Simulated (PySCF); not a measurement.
Gas-phase reaction: VOCl3 + 3 F2 → VOF3 + 3 ClF

Energies from PySCF (xtb for GFN2), thermal terms from the rigid-rotor harmonic-oscillator model, ideal gas at 1 bar. † marks an energy on the PBE0/def2-TZVP geometry and frequencies; other levels use their own. MP2 and CCSD(T) freeze the core. 6-31G* has spherical d functions here. All species are closed-shell singlets. B3LYP is the form with VWN-RPA correlation. MP2 isn't extrapolated to the basis-set limit. CCSD(T) isn't extrapolated to the basis-set limit. Warning, large T1 diagnostic: VOCl3, VOF3 (CCSD(T)/def2-TZVPP†).

| level | ΔH°(298 K), kJ |
|---|---|
| B3LYP/6-31G* | -717 |
| CCSD(T)/def2-TZVPP† | -702 |
| GFN2-xTB | (withheld) |
| M06-2X/def2-TZVP† | (withheld) |
| MP2/def2-SVP† | -648 |
| MP2/def2-TZVPP† | (withheld) |
| PBE/def2-TZVP† | (withheld) |
| PBE0/def2-SVP† | -662 |
| PBE0/def2-TZVP | -723 |
| LDA/def2-TZVP† | -735 |
| ωB97M-V/def2-TZVP† | -742 |

Problem. Some entries are withheld; supply them.

Solution. 
- GFN2-xTB, ΔH°(298 K), kJ: -624
- M06-2X/def2-TZVP†, ΔH°(298 K), kJ: -758
- MP2/def2-TZVPP†, ΔH°(298 K), kJ: -672
- PBE/def2-TZVP†, ΔH°(298 K), kJ: -701
